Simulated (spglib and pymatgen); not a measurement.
```cif
data_Pd9Se6Tl6
_chemical_formula_sum 'Tl6 Pd9 Se6'
_space_group_name_H-M_alt 'R-3m :H'
_space_group_IT_number 166
_space_group_name_Hall '-R 3 2"'
_cell_length_a 5.85993
_cell_length_b 5.85993
_cell_length_c 15.08097
_cell_angle_alpha 90.000
_cell_angle_beta 90.000
_cell_angle_gamma 120.000
loop_
_atom_site_label
_atom_site_type_symbol
_atom_site_symmetry_multiplicity
_atom_site_Wyckoff_symbol
_atom_site_fract_x
_atom_site_fract_y
_atom_site_fract_z
_atom_site_occupancy
Tl1 Tl 3 a 0.00000 0.00000 0.00000 1
Tl2 Tl 3 b 0.00000 0.00000 0.50000 1
Pd1 Pd 9 e 0.00000 0.50000 0.00000 1
Se1 Se 6 c 0.00000 0.00000 0.21481 1
```

**Question.** Decompose the zone-centre vibrations into irreducible representations and say which are IR or Raman active.

**Answer.** Point group -3m, 7 atoms in the primitive cell, 21 modes. Γ = A1g + Eg + A1u + 5A2u + 6Eu. Acoustic: A2u + Eu. IR active: 4A2u + 5Eu. Raman active: A1g + Eg. Silent: A1u. (Labels as in phonopy's character tables, standard setting.)

Coordinates from mp-1077903 of the Materials Project (computed, not measured). Worked out with spglib and pymatgen to 0.01 Å.
